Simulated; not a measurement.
# Preparing Ba2MgMoO6 (Fm-3m) as a host crystal

Aim: the runs on the perfect crystal Ba2MgMoO6 (Fm-3m) that a defect calculation needs first.

Main program and level: unnamed code; plane-wave PAW DFT, PBEsol; relaxation of the defect-free supercell from random displacements, a test of the host's stability; PAW set soft_1.

## Step 1: The structure

It takes space group Fm-3m (No. 225, cubic). The conventional cell has a = 8.052 Å, b = 8.052 Å, c = 8.052 Å, α = 90.00°, β = 90.00°, γ = 90.00°. Nearest to Ba lie 12 O at 2.85 Å. Mg has 6 O at 2.10 Å nearest. Nearest to Mo lie 6 O at 1.92 Å. Nearest to O lie 1 Mo at 1.92 Å and 1 Mg at 2.10 Å and 4 Ba at 2.85 Å. Farther neighbours and most contacts between anions are not listed.

## Step 2: Defect free supercell relaxed from displaced atoms

The input displaces the atoms at random before the relaxation, so that it can leave a symmetric saddle if there is one.

File pristine.rattled/input.yaml:

```yaml
crystal:
  lattice:
    - [8.0518164709, 0.0, 0.0]
    - [0.0, 8.0518164709, 0.0]
    - [0.0, 0.0, 8.0518164709]
  atoms:
    - { symbol: Ba, position: [0.25, 0.25, 0.25] }
    - { symbol: Ba, position: [0.25, 0.75, 0.75] }
    - { symbol: Ba, position: [0.75, 0.25, 0.75] }
    - { symbol: Ba, position: [0.75, 0.75, 0.25] }
    - { symbol: Ba, position: [0.25, 0.25, 0.75] }
    - { symbol: Ba, position: [0.25, 0.75, 0.25] }
    - { symbol: Ba, position: [0.75, 0.25, 0.25] }
    - { symbol: Ba, position: [0.75, 0.75, 0.75] }
    - { symbol: Mg, position: [0.0, 0.0, 0.5] }
    - { symbol: Mg, position: [0.0, 0.5, 0.0] }
    - { symbol: Mg, position: [0.5, 0.0, 0.0] }
    - { symbol: Mg, position: [0.5, 0.5, 0.5] }
    - { symbol: Mo, position: [0.0, 0.0, 0.0] }
    - { symbol: Mo, position: [0.0, 0.5, 0.5] }
    - { symbol: Mo, position: [0.5, 0.0, 0.5] }
    - { symbol: Mo, position: [0.5, 0.5, 0.0] }
    - { symbol: O, position: [0.2388912156, 0.0, 0.0] }
    - { symbol: O, position: [0.2388912156, 0.5, 0.5] }
    - { symbol: O, position: [0.7388912156, 0.0, 0.5] }
    - { symbol: O, position: [0.7388912156, 0.5, 0.0] }
    - { symbol: O, position: [0.2611087844, 0.0, 0.5] }
    - { symbol: O, position: [0.2611087844, 0.5, 0.0] }
    - { symbol: O, position: [0.7611087844, 0.0, 0.0] }
    - { symbol: O, position: [0.7611087844, 0.5, 0.5] }
    - { symbol: O, position: [0.0, 0.2388912156, 0.0] }
    - { symbol: O, position: [0.0, 0.7388912156, 0.5] }
    - { symbol: O, position: [0.5, 0.2388912156, 0.5] }
    - { symbol: O, position: [0.5, 0.7388912156, 0.0] }
    - { symbol: O, position: [0.0, 0.2611087844, 0.5] }
    - { symbol: O, position: [0.0, 0.7611087844, 0.0] }
    - { symbol: O, position: [0.5, 0.2611087844, 0.0] }
    - { symbol: O, position: [0.5, 0.7611087844, 0.5] }
    - { symbol: O, position: [0.0, 0.0, 0.2388912156] }
    - { symbol: O, position: [0.0, 0.5, 0.7388912156] }
    - { symbol: O, position: [0.5, 0.0, 0.7388912156] }
    - { symbol: O, position: [0.5, 0.5, 0.2388912156] }
    - { symbol: O, position: [0.0, 0.0, 0.7611087844] }
    - { symbol: O, position: [0.0, 0.5, 0.2611087844] }
    - { symbol: O, position: [0.5, 0.0, 0.2611087844] }
    - { symbol: O, position: [0.5, 0.5, 0.7611087844] }
basis:
  ecutwfc: 420
  xc_grid: 2
hamiltonian:
  xc: pbesol
  pseudopotentials: { kind: paw, paw: { folder: soft_1 }, xc_functional: pbe }
kpoints:
  mp_grid: { grid: [1, 1, 1] }
scf:
  occupations: { method: fermi_dirac, width: 0.01 }
  max_iter: 80
output:
  forces: true
relax:
  f_tol: 0.01
  max_steps: 120
  random_displacement: { amplitude: 0.08, seed: 6476 }
checkpoint:
  write: "../pristine.rattled.run"
  compress: false
  write_wavefunctions: false
  write_every: 100000
```

Command:

```sh
$ dft run input.yaml --threads 4 --pin off --max-ram 7536MiB --backend cpu --events-out ev --progress --plain --runs-dir out
```

Numbers of over 12 decimals in the logs are rounded to 6 here.

What it wrote:

```text
[... repeated set-up lines and file paths are left out, and long positions are rounded to six places ...]
Engine: dft, x86_64-unknown-linux-gnu
Pseudopotentials: kind: paw
Pseudopotential: Ba, paw, valence charge 10, recommended cutoff 420 eV (normal), soft_1/Ba.paw
Pseudopotential: Mg, paw, valence charge 10, recommended cutoff 420 eV (normal), soft_1/Mg.paw
Pseudopotential: Mo, paw, valence charge 14, recommended cutoff 420 eV (normal), soft_1/Mo.paw
Pseudopotential: O, paw, valence charge 6, recommended cutoff 420 eV (normal), soft_1/O.paw
Functional definition: PBEsol
  exchange = pbesol_x
  correlation = pbesol_c
Crystal: 40 atoms, lattice volume = 522.013 Å³
Basis set: ecut = 420 eV, 10251 PW (Γ), exchange–correlation on 108×108×108 points (8 copies of the dense FFT grid, shifted against one another)
Bands: 200, of which v1, the nominal top of the filled ones, is band 160 counted from 1 (159 counted from 0)
Symmetry: 1 space group operations
k-points: 1
Non-local potential: Ba, projectors of the file, l = 0: 3, l = 1: 2, l = 2: 2, l = 3: 2
Non-local potential: Mg, projectors of the file, l = 0: 3, l = 1: 2, l = 2: 1
Non-local potential: Mo, projectors of the file, l = 0: 3, l = 1: 2, l = 2: 2, l = 3: 1
Non-local potential: O, projectors of the file, l = 0: 2, l = 1: 2, l = 2: 1
PAW form: soft (Blöchl's): semilocal exchange-correlation on the pseudo side does not see the compensation charge
PAW frozen core: Ba, regenerated for the run's functional, and the local potential with it (the file was generated under x = pbe(κ = 0.804, μ = 0.219515), c = pbe(β = 0.066725))
PAW frozen core: Mg, regenerated for the run's functional, and the local potential with it (the file was generated under x = pbe(κ = 0.804, μ = 0.219515), c = pbe(β = 0.066725))
PAW frozen core: Mo, regenerated for the run's functional, and the local potential with it (the file was generated under x = pbe(κ = 0.804, μ = 0.219515), c = pbe(β = 0.066725))
PAW frozen core: O, regenerated for the run's functional, and the local potential with it (the file was generated under x = pbe(κ = 0.804, μ = 0.219515), c = pbe(β = 0.066725))
PAW one-centre angular grid: Ba, 194 points (default); XC on 64 Gauss nodes
PAW one-centre angular grid: Mg, 110 points (default); XC on 64 Gauss nodes
PAW one-centre angular grid: Mo, 590 points (default); XC on 64 Gauss nodes
PAW one-centre angular grid: O, 110 points (default); XC on 64 Gauss nodes
Initial density: superposition of atomic densities (chi_scale 0.1, normalization cell, long waves kept (reshape's long-wave potential 0.05 eV rms))
Initial wavefunctions: pseudopotential atomic-orbital guess
Functional: x = pbesol(κ = 0.804, μ = 0.123457), c = pbesol(β = 0.046)
SCF iter   1: F=—  HF=-87676.014487 eV  |F-HF|=—  |Δ(HF+E_count)|=         —  Δρ=9.75e-2  dr2=1.16e2  ethr=3.10e-3  ⟨swp⟩=6.0  Hψ=858  notcnv=0  defer=19
preconditioner: auto → Resta (q_TF=auto, 2.515 Å⁻¹)  ε∞=4.8  [insulator: Δε(μ)=3.327 eV  Ē_g=12.931 eV  σ=0.010 eV  W_gap=1.00  n_scr=146 (ndim 8)  ℏωp=25.2 eV  f_vac=0.000  D(μ)=0.00/eV (n_scr^D=0)  ε∞_Penn≈4.8]
SCF iter   2: F=—  HF=-87647.849990 eV  |F-HF|=—  |Δ(HF+E_count)|=    2.82e1  Δρ=4.00e-2  dr2=9.07e0  ethr=3.10e-3  ⟨swp⟩=5.0  Hψ=469  notcnv=0  defer=34
SCF iter   3: F=—  HF=-87645.839926 eV  |F-HF|=—  |Δ(HF+E_count)|=    2.01e0  Δρ=1.55e-2  dr2=1.49e0  ethr=2.84e-3  ⟨swp⟩=3.0  Hψ=310  notcnv=0  defer=34
SCF iter   4: F=—  HF=-87645.616702 eV  |F-HF|=—  |Δ(HF+E_count)|=   2.23e-1  Δρ=5.49e-3  dr2=2.67e-1  ethr=4.66e-4  ⟨swp⟩=2.0  Hψ=312  notcnv=0  defer=34
SCF iter   5: F=—  HF=-87645.571429 eV  |F-HF|=—  |Δ(HF+E_count)|=   4.53e-2  Δρ=1.88e-3  dr2=3.40e-2  ethr=8.33e-5  ⟨swp⟩=3.0  Hψ=271  notcnv=0  defer=34
SCF iter   6: F=—  HF=-87645.568930 eV  |F-HF|=—  |Δ(HF+E_count)|=   2.50e-3  Δρ=9.57e-4  dr2=7.85e-3  ethr=1.06e-5  ⟨swp⟩=3.0  Hψ=250  notcnv=0  defer=34
SCF iter   7: F=—  HF=-87645.567697 eV  |F-HF|=—  |Δ(HF+E_count)|=   1.23e-3  Δρ=3.13e-4  dr2=8.72e-4  ethr=2.45e-6  ⟨swp⟩=2.0  Hψ=244  notcnv=0  defer=34
SCF iter   8: F=—  HF=-87645.569161 eV  |F-HF|=—  |Δ(HF+E_count)|=   1.46e-3  Δρ=4.40e-5  dr2=1.18e-5  ethr=2.72e-7  ⟨swp⟩=2.0  Hψ=224  notcnv=0  defer=34
SCF iter   9: F=-87645.569159 eV  HF=-87645.569160 eV  |F-HF|=3.42e-7  |Δ(HF+E_count)|=   1.65e-6  Δρ=9.34e-6  dr2=5.37e-7  ethr=7.81e-10  ⟨swp⟩=4.0  Hψ=664  notcnv=0
SCF 1 converged in 9 iterations: F = -87645.569159 eV  dr2 = 5.37e-7
  greatest PAW one-centre occupation: 1.000 electrons in one spin orbital (limit 2), on the Mg atom at site 9 (counted from 0), in its partial waves of l = 0
relax step   1: F+E_penalty+E_count = -87645.56915938 eV  Δ(F+E_penalty+E_count) = +0.000e0 eV  max|allowed force component| = 3.273e0 eV/Å  Δτ_max = 0.0000 Å  (9 SCF iters, dr2 threshold 2.50e-6 eV, accepted)
[... the SCF cycles and remarks between the steps are left out from here to the last step ...]
relax step   2: F+E_penalty+E_count = -87646.52036563 eV  Δ(F+E_penalty+E_count) = -9.512e-1 eV  max|allowed force component| = 7.991e-1 eV/Å  Δτ_max = 0.1950 Å  (6 SCF iters, dr2 threshold 1.00e-4 eV, accepted)
relax step   3: F+E_penalty+E_count = -87647.04410964 eV  Δ(F+E_penalty+E_count) = -5.237e-1 eV  max|allowed force component| = 1.737e-2 eV/Å  Δτ_max = 0.1477 Å  (6 SCF iters, dr2 threshold 3.99e-5 eV, accepted)
relax step   4: F+E_penalty+E_count = -87647.04411212 eV  Δ(F+E_penalty+E_count) = -2.481e-6 eV  max|allowed force component| = 1.765e-2 eV/Å  Δτ_max = 0.0000 Å  (6 SCF iters, accepted)
SCF iter   1: F=—  HF=-87647.043883 eV  |F-HF|=—  |Δ(HF+E_count)|=         —  Δρ=6.47e-4  dr2=3.57e-3  ethr=7.04e-5  ⟨swp⟩=2.0  Hψ=292  notcnv=0  defer=34
SCF iter   2: F=—  HF=-87647.043456 eV  |F-HF|=—  |Δ(HF+E_count)|=   4.27e-4  Δρ=3.17e-4  dr2=9.55e-4  ethr=1.11e-6  ⟨swp⟩=2.0  Hψ=231  notcnv=0  defer=34
SCF iter   3: F=—  HF=-87647.043258 eV  |F-HF|=—  |Δ(HF+E_count)|=   1.98e-4  Δρ=5.47e-5  dr2=2.30e-5  ethr=2.98e-7  ⟨swp⟩=2.0  Hψ=262  notcnv=0  defer=34
SCF iter   4: F=—  HF=-87647.044668 eV  |F-HF|=—  |Δ(HF+E_count)|=   1.41e-3  Δρ=1.88e-5  dr2=1.30e-6  ethr=7.19e-9  ⟨swp⟩=2.0  Hψ=326  notcnv=0  defer=34
SCF iter   5: F=—  HF=-87647.044669 eV  |F-HF|=—  |Δ(HF+E_count)|=   2.20e-7  Δρ=6.00e-6  dr2=1.10e-7  ethr=4.06e-10  ⟨swp⟩=2.0  Hψ=325  notcnv=0  defer=34
SCF iter   6: F=-87647.044669 eV  HF=-87647.044669 eV  |F-HF|=2.62e-10  |Δ(HF+E_count)|=   4.49e-8  Δρ=1.34e-6  dr2=8.93e-9  ethr=3.13e-11  ⟨swp⟩=4.0  Hψ=527  notcnv=0
SCF 5 converged in 6 iterations: F = -87647.044669 eV  dr2 = 8.93e-9
relax step   5: F+E_penalty+E_count = -87647.04466853 eV  Δ(F+E_penalty+E_count) = -5.564e-4 eV  max|allowed force component| = 1.422e-3 eV/Å  Δτ_max = 0.0094 Å  (6 SCF iters, accepted)
SCF converged after 6 iterations
Free energy (F): -87647.044669 eV
Harris-Foulkes:  -87647.044669 eV  (|F-HF|=2.62e-10)
Internal energy: -87647.044669 eV  (E = F + TS)
E sigma→0 (E₀):  -87647.044669 eV
Fermi energy:    10.943670 eV
--- Per-component energies (eV) ---
  E_band       = -1681.931660
  E_kinetic    = 7309.613128
  E_local      = -21108.871573  (includes V_loc(G=0)·N_el)
  E_nonlocal   = 3373.416849
  E_hartree    = 7580.476629
  E_xc         = -4098.974716
  E_vxc        = -4247.515379  (∫ρ·V_xc dr)
  E_paw        = -58408.264874  (= ΣΔE_a)
  E_vpaw       = -2169.547642  (= ΣTr[D̂ρ^β])
  E_aug_tail   = 0.018249  (compensation charges beyond the density's cutoff)
  E_ewald      = -22297.589421
  E_core_change = 3.131059  (= ΣΔE_core)
  E_smearing   = -0.000000  (= −TS)
  E_closure    = -0.000000  (closes the sum)
  Σ components = -87647.044669   (vs F -87647.044669, Δ=0.00e0)
--- Forces (eV/Å), atoms counted from 1 ---
  atom   1  Ba     0.00009813    -0.00032559    -0.00013905
  atom   2  Ba     0.00005615    -0.00012193    -0.00020498
  atom   3  Ba    -0.00036727     0.00026651     0.00049999
  atom   4  Ba    -0.00011401    -0.00020284     0.00037455
  atom   5  Ba     0.00034038     0.00014882     0.00028787
  atom   6  Ba    -0.00019140     0.00026765     0.00022812
  atom   7  Ba    -0.00007875     0.00014595    -0.00020118
  atom   8  Ba    -0.00011109    -0.00005356    -0.00010541
  atom   9  Mg    -0.00031806    -0.00028451    -0.00022735
  atom  10  Mg    -0.00057295    -0.00024600     0.00009209
  atom  11  Mg     0.00002872     0.00037734     0.00018309
  atom  12  Mg     0.00018493    -0.00009233     0.00003241
  atom  13  Mo     0.00021574     0.00009170    -0.00008944
  atom  14  Mo     0.00061837     0.00014658     0.00035963
  atom  15  Mo     0.00006018     0.00003704     0.00028956
  atom  16  Mo    -0.00036640     0.00078448     0.00025184
  atom  17  O      0.00077625    -0.00040372     0.00039044
  atom  18  O      0.00038367    -0.00001762     0.00060899
  atom  19  O      0.00089188     0.00007786    -0.00004858
  atom  20  O      0.00142112    -0.00057101     0.00037490
  atom  21  O     -0.00073910    -0.00013321    -0.00057348
  atom  22  O     -0.00108076     0.00015977    -0.00034454
  atom  23  O     -0.00076359     0.00019652    -0.00045708
  atom  24  O     -0.00065887     0.00035494    -0.00050596
  atom  25  O      0.00019850     0.00058280     0.00028637
  atom  26  O      0.00000062     0.00085587     0.00025987
  atom  27  O     -0.00012736     0.00070887     0.00032840
  atom  28  O      0.00051650     0.00102083     0.00050531
  atom  29  O      0.00029633    -0.00043211     0.00002912
  atom  30  O     -0.00036611    -0.00091202    -0.00045847
  atom  31  O     -0.00037715    -0.00113671    -0.00068448
  atom  32  O      0.00002875    -0.00090566    -0.00091017
  atom  33  O     -0.00070177    -0.00006321     0.00085538
  atom  34  O     -0.00022618    -0.00015686     0.00068927
  atom  35  O     -0.00015814    -0.00135010     0.00071905
  atom  36  O     -0.00032148    -0.00041082     0.00113323
  atom  37  O      0.00019491     0.00081798    -0.00067766
  atom  38  O      0.00056380     0.00037918    -0.00104767
  atom  39  O      0.00036366     0.00021199    -0.00129092
  atom  40  O      0.00035084     0.00015812    -0.00080061
  max |Σ_I F_I| component: 5.10e-5 eV/Å
--- Relaxed structure (5 steps of the walk, 5 accepted, 0 SCFs on fresh bases) ---
  F+E_penalty+E_count = -87647.04466853 eV   max|allowed force component| = 1.422e-3 eV/Å
  atoms:
    - { symbol: Ba, position: [0.249689, 0.249731, 0.249961] }
    - { symbol: Ba, position: [0.249692, 0.749719, 0.749964] }
    - { symbol: Ba, position: [0.749702, 0.249709, 0.749940] }
    - { symbol: Ba, position: [0.749689, 0.749725, 0.249943] }
    - { symbol: Ba, position: [0.249681, 0.249718, 0.749945] }
    - { symbol: Ba, position: [0.249703, 0.749709, 0.249947] }
    - { symbol: Ba, position: [0.749692, 0.249716, 0.249962] }
    - { symbol: Ba, position: [0.749691, 0.749723, 0.749960] }
    - { symbol: Mg, position: [-0.000303, -0.000283, 0.499959] }
    - { symbol: Mg, position: [-0.000299, 0.499722, -4.930459519616628e-5] }
    - { symbol: Mg, position: [0.499689, -0.000284, -4.5875808950109505e-5] }
    - { symbol: Mg, position: [0.499685, 0.499723, 0.499954] }
    - { symbol: Mo, position: [-0.000304, -0.000280, -3.751760955262875e-5] }
    - { symbol: Mo, position: [-0.000320, 0.499721, 0.499950] }
    - { symbol: Mo, position: [0.499687, -0.000275, 0.499962] }
    - { symbol: Mo, position: [0.499698, 0.499710, -5.2080954292943315e-5] }
    - { symbol: O, position: [0.238202, -0.000156, -0.000250] }
    - { symbol: O, position: [0.238195, 0.499774, 0.499729] }
    - { symbol: O, position: [0.738199, -0.000227, 0.499765] }
    - { symbol: O, position: [0.738198, 0.499847, -0.000265] }
    - { symbol: O, position: [0.261180, -0.000338, 0.500177] }
    - { symbol: O, position: [0.261183, 0.499608, 0.000169] }
    - { symbol: O, position: [0.761184, -0.000389, 0.000175] }
    - { symbol: O, position: [0.761175, 0.499650, 0.500174] }
    - { symbol: O, position: [-0.000423, 0.238228, -0.000267] }
    - { symbol: O, position: [-0.000375, 0.738222, 0.499731] }
    - { symbol: O, position: [0.499635, 0.238236, 0.499700] }
    - { symbol: O, position: [0.499568, 0.738233, -0.000303] }
    - { symbol: O, position: [-0.000260, 0.261202, 0.500168] }
    - { symbol: O, position: [-0.000191, 0.761209, 0.000187] }
    - { symbol: O, position: [0.499810, 0.261216, 0.000224] }
    - { symbol: O, position: [0.499747, 0.761218, 0.500239] }
    - { symbol: O, position: [-8.73790100651648e-5, -7.208334911108669e-5, 0.238468] }
    - { symbol: O, position: [-9.909142620658687e-5, 0.499932, 0.738461] }
    - { symbol: O, position: [0.499893, 1.828934460936292e-5, 0.738474] }
    - { symbol: O, position: [0.499907, 0.499987, 0.238462] }
    - { symbol: O, position: [-0.000512, -0.000526, 0.761450] }
    - { symbol: O, position: [-0.000540, 0.499491, 0.261444] }
    - { symbol: O, position: [0.499481, -0.000526, 0.261458] }
    - { symbol: O, position: [0.499473, 0.499469, 0.761445] }
```

The job ended after 6.1 s (4 threads of Intel Xeon 6975P-C (Granite Rapids), shared host; peak memory 0.72 GiB).

Step by step:

```tsv
step	energy less that of the first step (eV)	largest force component (eV/Å)
1	0.0000	3.2731
2	-0.9512	0.7991
3	-1.4750	0.0174
4	-1.4750	0.0176
5	-1.4755	0.0014
```

The relaxation ends 37 meV an atom lower than the displaced start, with a largest force component of 0.0014 eV/Å.

## Step 3: Summary of results

```
symmetric supercell less the displaced and relaxed one : 0.000 eV
```

In words: The energy fell by 1.476 eV from the randomly displaced start; the atoms end within 0.005 Å of the sites as typed, once the mean shift is taken out. The displaced cell ends within 0.01 eV of the symmetric one, so no lower structure shows in this supercell. All at zero temperature.

[Logs are printed without paths, hosts, clocks, repeated set-up lines and the standing remarks that a program may print on its own settings, such as how far it seeks lower states.]

[Hosts, paths, dates, database ids (printed as entryN), source tags and the programs' standing remarks are cut or masked in the printed files.]

[Runs of the host that timed out are not shown.]

[For some hosts the program warned that the k-mesh of the response run may be too coarse for force constants and the static dielectric constant; such warnings are not always shown.]
